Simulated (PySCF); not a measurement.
Gas-phase reaction: CH3CN = N + C2H3 (vinyl)

Computed with PySCF (xtb for GFN2) and rigid-rotor harmonic-oscillator thermochemistry at 1 bar. Table values come from the NASA 1993 polynomials. † marks an energy on the PBE0/def2-TZVP geometry and frequencies; other levels use their own. 6-31G* has spherical d functions here. Open shells (unrestricted): N (multiplicity 4), C2H3 (vinyl) (multiplicity 2); the rest are closed-shell singlets. GFN2 has no spin-polarisation term. B3LYP is the form with VWN-RPA correlation. For this reaction the table lies outside the span of B3LYP, M06-2X, PBE0, r2SCAN, ωB97M-V, ωB97X-V in their largest bases here; which side is off was not settled. The harmonic model lacks anharmonicity and excited electronic states, which grow with temperature; levels with a mode under 35 cm⁻¹ are left out. The table's entry may be an old estimate for CH3CN, C2H3 (vinyl) (not checked at source).

ΔH° and ΔS° at 298 K: table 708 kJ, 144 J/K; B3LYP/6-31G* 688 kJ, 145 J/K; B3LYP/def2-TZVP† 688 kJ, 145 J/K; BLYP/def2-TZVP† 706 kJ, 145 J/K; GFN2-xTB 1084 kJ, 145 J/K; PBE/def2-SVP 733 kJ, 144 J/K.

**Question.** With the heat capacities included, give log10 K at 600, 1000, 1200, 1600, 2500 K for each.

**Answer.** 
```
T (K)  table  B3LYP/6-31G*  B3LYP/def2-TZVP†  BLYP/def2-TZVP†  GFN2-xTB  PBE/def2-SVP
-----  -----  ------------  ----------------  ---------------  --------  ------------
600    -54.0         -52.2             -52.2            -53.8     -86.7         -56.1
1000   -29.2         -28.1             -28.1            -29.1     -48.8         -30.5
1200   -23.0         -22.1             -22.1            -22.9     -39.3         -24.0
1600   -15.3         -14.5             -14.5            -15.1     -27.4         -16.0
2500    -6.9          -6.4              -6.4             -6.8     -14.6          -7.3
```
Ten kJ in ΔG° is worth 0.87 decades in K at 600 K and 0.21 at 2500 K. Holding ΔH° and ΔS° at their 298 K values would give -7.3 (table), -6.8 (B3LYP/6-31G*), -6.8 (B3LYP/def2-TZVP†) at 2500 K.
